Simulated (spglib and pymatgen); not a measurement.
## Cs$_{2}$Hg$_{3}$Se$_{4}$ in Ibam

Space group Ibam (No. 72); a = 6.6929 Å, b = 12.4238 Å, c = 15.1224 Å, α = 90.00°, β = 90.00°, γ = 90.00°

| atom | site | symmetry | x | y | z |
|---|---|---|---|---|---|
| Cs | 8j | ..m | 0.2676 | 0.1198 | 0.0000 |
| Hg | 4a | 222 | 0.0000 | 0.0000 | 0.2500 |
| Hg | 8g | .2. | 0.0000 | 0.3334 | 0.2500 |
| Se | 16k | 1 | 0.2194 | 0.1329 | 0.3578 |

Problem. Describe the stacking of atomic layers parallel to (001) and the surface mesh of an ideal cut.

Solution. Surface mesh 6.693 Å × 12.424 Å, angle 90.0°, area 83.15 Å². The stacking repeats (up to a lateral shift) every 7.561 Å. Layers (atoms within 0.1 Å grouped), per mesh:

```
layer  height (Å)  atoms  formal charge  gap to next (Å)
-----  ----------  -----  -------------  ---------------
1            0.00    Cs4             +4             2.15
2            2.15    Se4             -8             1.63
3            3.78    Hg6            +12             1.63
4            5.41    Se4             -8             2.15
```

With formal charges Cs +1, Hg +2, Se -2: every repeat unit of whole layers carries a dipole, Tasker type III (polar); the ideal cut needs charge compensation.

The structure is the DFT-relaxed one (GGA, GGA+U or r2SCAN) of Materials Project entry mp-1106156. Worked out with spglib and pymatgen to 0.01 Å.
